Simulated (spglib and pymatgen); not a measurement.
A powder of FeAuO2 is trigonal.

Simulated powder pattern, Ag Kα, λ = 0.560885 Å (kinematic, ideal powder, no thermal factors, no anomalous dispersion; the 18 strongest lines at most, above 1 %, up to 2θ = 30°):

```csv
2θ (°),I/Imax (%)
5.21,49
10.44,45
12.33,42
12.69,100
14.06,57
15.00,12
17.28,14
18.56,40
21.22,28
21.34,27
21.87,11
23.70,30
24.80,15
25.55,11
26.49,11
27.46,8.8
28.33,11
30.00,14
```

### Question
What lattice and cell parameters give these lines?

### Answer
Centring R, a = 3.0462 Å, b = 3.0462 Å, c = 18.5026 Å, α = 90.00°, β = 90.00°, γ = 120.00°. Lines: 5.21° (0003), 10.44° (0006), 12.33° (1 0 -1 1), 12.69° (0 1 -1 2), 14.06° (1 0 -1 4), 15.00° (0 1 -1 5), 17.28° (1 0 -1 7), 18.56° (0 1 -1 8), 21.22° (1 1 -2 0), 21.34° (1 0 -1 10), 21.87° (1 1 -2 3), 23.70° (1 1 -2 6), 24.80° (2 0 -2 2), 25.55° (0 2 -2 4), 26.49° (1 1 -2 9), 27.46° (0 1 -1 14), 28.33° (2 0 -2 8), 30.00° (1 1 -2 12). The structure behind the pattern has space group R-3m, hexagonal axes (No. 166); the lines alone need not fix it.

Coordinates from mp-996994 of the Materials Project (computed, not measured). (spglib and pymatgen; tolerance 0.01 Å.)
